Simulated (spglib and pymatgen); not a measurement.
Simulated powder pattern, Cu Kα, λ = 1.54184 Å (kinematic, ideal powder, no thermal factors, no anomalous dispersion; the 14 strongest lines at most, above 1 %, up to 2θ = 90°):

| 2θ (°) | I/Imax (%) |
|---|---|
| 17.01 | 41 |
| 27.41 | 80 |
| 28.07 | 75 |
| 32.15 | 53 |
| 32.72 | 100 |
| 33.00 | 49 |
| 34.42 | 15 |
| 48.05 | 17 |
| 49.27 | 31 |
| 49.67 | 15 |
| 52.31 | 26 |
| 52.69 | 25 |
| 56.57 | 26 |
| 58.02 | 24 |

To which candidate does the pattern belong?
A. SrTl3, Pm-3m (No. 221), a = b = c = 4.9442 Å, α = β = γ = 90.00°
B. Sr2Mg, Cmcm (No. 63), a = 14.7996 Å, b = 5.9321 Å, c = 5.9261 Å, α = β = γ = 90.00°
C. SrMg2, Fd-3m, origin choice 1 (No. 227), a = b = c = 9.0895 Å, α = β = γ = 90.00°
D. SrMg2, R-3m, hexagonal axes (No. 166), a = b = 6.3583 Å, c = 16.1324 Å, α = β = 90.00°, γ = 120.00°

D, SrMg2, R-3m, hexagonal axes (No. 166), a = b = 6.3583 Å, c = 16.1324 Å, α = β = 90.00°, γ = 120.00°

Other candidates: SrTl3, DFT-relaxed, Materials Project mp-1206636; Sr2Mg, DFT-relaxed, Materials Project mp-1094281; SrMg2, DFT-relaxed, Materials Project mp-1187198.

Structure: Materials Project mp-1094310, relaxed with DFT. (spglib and pymatgen; tolerance 0.01 Å.)
